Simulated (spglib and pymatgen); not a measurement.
```cif
data_Al8Ti4
_chemical_formula_sum 'Ti4 Al8'
_space_group_name_H-M_alt 'Cmmm'
_space_group_IT_number 65
_space_group_name_Hall '-C 2 2'
_cell_length_a 3.91094
_cell_length_b 12.07554
_cell_length_c 3.98894
_cell_angle_alpha 90.000
_cell_angle_beta 90.000
_cell_angle_gamma 90.000
loop_
_atom_site_label
_atom_site_type_symbol
_atom_site_symmetry_multiplicity
_atom_site_Wyckoff_symbol
_atom_site_fract_x
_atom_site_fract_y
_atom_site_fract_z
_atom_site_occupancy
Ti1 Ti 4 i 0.00000 0.15666 0.00000 1
Al1 Al 2 b 0.00000 0.50000 0.00000 1
Al2 Al 2 d 0.50000 0.50000 0.50000 1
Al3 Al 4 j 0.50000 0.17235 0.50000 1
```

Question: Do the factor-group analysis of the Γ-point phonons.

Answer: Point group mmm, 6 atoms in the primitive cell, 18 modes. Γ = 2Ag + 2B1g + 2B3g + 4B1u + 4B2u + 4B3u. Acoustic: B1u + B2u + B3u. IR active: 3B1u + 3B2u + 3B3u. Raman active: 2Ag + 2B1g + 2B3g. Silent: none. (Labels as in phonopy's character tables, standard setting.)

The structure is the DFT-relaxed one (GGA, GGA+U or r2SCAN) of Materials Project entry mp-11809. By spglib and pymatgen, symprec 0.01 Å.
